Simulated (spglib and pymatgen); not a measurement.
Space group C2/m (No. 12); a = 15.982 Å, b = 4.389 Å, c = 6.890 Å, α = γ = 90.00°, β = 114.74°

```json
[
 {"atom": "Tm", "site": "2c", "symmetry": "2/m", "x": "0.5000", "y": "0.5000", "z": "0.5000"},
 {"atom": "Tm", "site": "4i", "symmetry": "m", "x": "0.1304", "y": "0.0000", "z": "0.1437"},
 {"atom": "Cu", "site": "4i", "symmetry": "m", "x": "0.3156", "y": "0.0000", "z": "0.1214"},
 {"atom": "Cu", "site": "4i", "symmetry": "m", "x": "0.3408", "y": "0.0000", "z": "0.5216"},
 {"atom": "Sn", "site": "4i", "symmetry": "m", "x": "0.2173", "y": "0.0000", "z": "0.6997"},
 {"atom": "Sn", "site": "4i", "symmetry": "m", "x": "0.4900", "y": "0.0000", "z": "0.1937"}
]
```

How many optical modes are there at Γ, of which symmetry, and which show in IR and Raman spectra?

Point group 2/m, 11 atoms in the primitive cell, 33 modes. Γ = 10Ag + 5Bg + 6Au + 12Bu. Acoustic: Au + 2Bu. IR active: 5Au + 10Bu. Raman active: 10Ag + 5Bg. Silent: none. (Labels as in phonopy's character tables, standard setting.)

Coordinates from mp-1095591 of the Materials Project (computed, not measured). (spglib and pymatgen; tolerance 0.01 Å.)
